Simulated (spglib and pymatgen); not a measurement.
A powder of La₃HfSb₅ is hexagonal.

Simulated powder pattern, Ag Kα, λ = 0.560885 Å (kinematic, ideal powder, no thermal factors, no anomalous dispersion; the 18 strongest lines at most, above 1 %, up to 2θ = 30°):

```csv
2θ (°),I/Imax (%)
3.84,13
11.35,64
11.53,77
12.07,100
14.32,7.6
14.76,12
16.72,33
17.53,12
17.65,11
18.25,18
20.20,13
20.36,18
21.03,8.0
22.08,9.5
22.81,7.3
23.32,23
26.21,9.2
27.36,9.9
```

**Question.** Assign Miller indices and find the cell.

**Answer.** Centring P, a = 9.671 Å, b = 9.671 Å, c = 6.395 Å, α = 90.00°, β = 90.00°, γ = 120.00°. Lines: 3.84° (1 0 -1 0), 11.35° (2 1 -3 1), 11.53° (3 0 -3 0), 12.07° (1 1 -2 2), 14.32° (2 1 -3 2), 14.76° (3 1 -4 1), 16.72° (2 2 -4 2), 17.53° (3 2 -5 1), 17.65° (4 1 -5 0), 18.25° (2 1 -3 3), 20.20° (0004)+(2 2 -4 3), 20.36° (4 1 -5 2), 21.03° (4 2 -6 1), 22.08° (5 1 -6 1), 22.81° (4 2 -6 2), 23.32° (3 0 -3 4)+(4 1 -5 3), 26.21° (5 2 -7 2)+(1 1 -2 5), 27.36° (2 1 -3 5)+(6 1 -7 2). The structure behind the pattern has space group P6₃/mcm (No. 193); the lines alone need not fix it.

Coordinates from mp-9436 of the Materials Project (computed, not measured). Analysis: spglib and pymatgen, 0.01 Å.
